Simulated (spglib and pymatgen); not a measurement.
Space group Pnma (No. 62); a = 18.334 Å, b = 4.529 Å, c = 7.326 Å, α = 90.00°, β = 90.00°, γ = 90.00°

```tsv
atom	site	symmetry	x	y	z
Ce	4c	.m.	0.1420	0.7500	0.4599
In	4c	.m.	0.1912	0.2500	0.7537
In	4c	.m.	0.4294	0.2500	0.4884
In	4c	.m.	0.1860	0.2500	0.1551
In	4c	.m.	0.0334	0.2500	0.6462
Pd	4c	.m.	0.0429	0.2500	0.2614
Pd	4c	.m.	0.2776	0.2500	0.4512
```

Primitive lattice vectors (Å):
```
18.3344   0.0000   0.0000
 0.0000   4.5291   0.0000
 0.0000   0.0000   7.3256
```

Give the reciprocal lattice vectors (with 2π) and the volume of the Brillouin zone.

rows in 1/Å:
```
0.3427  0.0000  0.0000
0.0000  1.3873  0.0000
0.0000  0.0000  0.8577
```

Zone volume 0.4078 Å⁻³.

Reduce the Γ-centred 3×10×6 Monkhorst–Pack mesh by symmetry and time reversal: how many points are left?

48 of 180.

The structure is the DFT-relaxed one (GGA, GGA+U or r2SCAN) of Materials Project entry mp-641911. (spglib and pymatgen; tolerance 0.01 Å.)
